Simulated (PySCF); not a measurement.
Gas-phase reaction: HfCl₄ + 3 OH ⇌ HfCl₃OH + H₂O + ClO

Method: PySCF energies plus ideal-gas RRHO corrections (1 bar). † marks an energy on the PBE0/def2-TZVP geometry and frequencies; other levels use their own. Open shells (unrestricted): OH (multiplicity 2, electronic degeneracy 4), ClO (multiplicity 2, electronic degeneracy 4); the rest are closed-shell singlets. Spin-orbit splitting is ignored; it lowers the true energy and changes the entropy of OH, ClO. B3LYP is the form with VWN-RPA correlation. Hf: scalar-relativistic def2 core potential, no spin-orbit coupling. HfCl₃OH: computed as isolated molecules; such fragments, hydroxides, amides, oligomers or adducts are transient or little studied in the gas. The harmonic model lacks anharmonicity and excited electronic states, which grow with temperature; levels with a mode under 35 cm⁻¹ are left out. Soft modes under 120 cm⁻¹ make the harmonic entropy rough for HfCl₄, HfCl₃OH.

ΔH° and ΔS° at 298 K: B3LYP/def2-TZVP† -374 kJ, -122 J/K; BLYP/def2-TZVP† -407 kJ, -122 J/K; M06-2X/def2-TZVP† -381 kJ, -122 J/K; PBE/def2-SVP -427 kJ, -124 J/K.

Question: With the heat capacities included, give log10 K (1 bar) at 600, 800, 1600, 1800, 2000 K from B3LYP/def2-TZVP†, BLYP/def2-TZVP†, M06-2X/def2-TZVP†, PBE/def2-SVP.

Answer: 
| T (K) | B3LYP/def2-TZVP† | BLYP/def2-TZVP† | M06-2X/def2-TZVP† | PBE/def2-SVP |
|---|---|---|---|---|
| 600 | 26.1 | 29.0 | 26.8 | 30.6 |
| 800 | 17.9 | 20.1 | 18.4 | 21.3 |
| 1600 | 5.7 | 6.8 | 5.9 | 7.3 |
| 1800 | 4.4 | 5.3 | 4.6 | 5.8 |
| 2000 | 3.3 | 4.1 | 3.5 | 4.6 |
